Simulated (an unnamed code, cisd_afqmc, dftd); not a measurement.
Reaction: C5H7N (SMILES Cn1cccc1) → C5H7N (SMILES Cc1cc[nH]c1)
Each species at its own B3LYP-D3(BJ)/def2-TZVP minimum (unnamed code).

Quantity: isomerisation energy (enthalpy at 298 K, B3LYP-D3(BJ) rigid-rotor harmonic-oscillator terms), in kcal/mol. UHF or UKS for unpaired electrons; spin-orbit terms are left out. Correlated methods leave the cores frozen. Rows without X2C or -DK are non-relativistic. The Monte Carlo rows (phaseless AFQMC, CISD trial, step 0.005/hartree) carry one-sigma bars that omit the constraint's bias. Outlying blocks are dropped, and bars are widened where a walk drifts. Over all cases where full CI ran beside it in this data, AFQMC minus full CI had a median of +0.1 mEh and passed +0.4 mEh in a tenth of the cases. CBS(X,Y): correlation extrapolated as X^-3, Hartree-Fock from the larger set. A bracket is a step between two methods taken in the basis named. Functionals run without relativity, which enters their misses. 'core' is core correlation in cc-pwCVTZ, 'X2C' scalar relativity in cc-pVTZ-DK, both at CCSD(T).

From measured enthalpies of formation at 298 K: -7.9 kcal/mol (CRC Handbook, as tabulated in the package chemicals). The calculations leave out spin-orbit terms.

| level | program | isomerisation energy (kcal/mol) | error against that value |
|---|---|---|---|
| HF/cc-pVDZ | unnamed code | -5.5 | 2.4 |
| PBE/def2-TZVPD | unnamed code | -6.1 | 1.8 |
| r2SCAN-D3(BJ)/def2-TZVPD | unnamed code + dftd3 | -6.0 | 1.9 |
| r2SCAN-D4/def2-TZVPD | unnamed code + dftd4 | -5.9 | 2.0 |
| CCSD/cc-pVQZ | unnamed code | -5.9 | 2.0 |
| CCSD/CBS(cc-pVTZ,cc-pVQZ) | unnamed code | -5.9 | 2.0 |
| CCSD(T)/cc-pVQZ | unnamed code | -5.7 | 2.2 |
| AFQMC/CISD/cc-pVTZ | cisd_afqmc | -5.2 ± 1.1 | 2.7 |
| CCSD(T)/CBS(cc-pVTZ,cc-pVQZ) + [AFQMC/CISD - CCSD(T)]/cc-pVTZ + core + X2C | unnamed code + cisd_afqmc | -5.6 ± 1.1 | 2.3 |
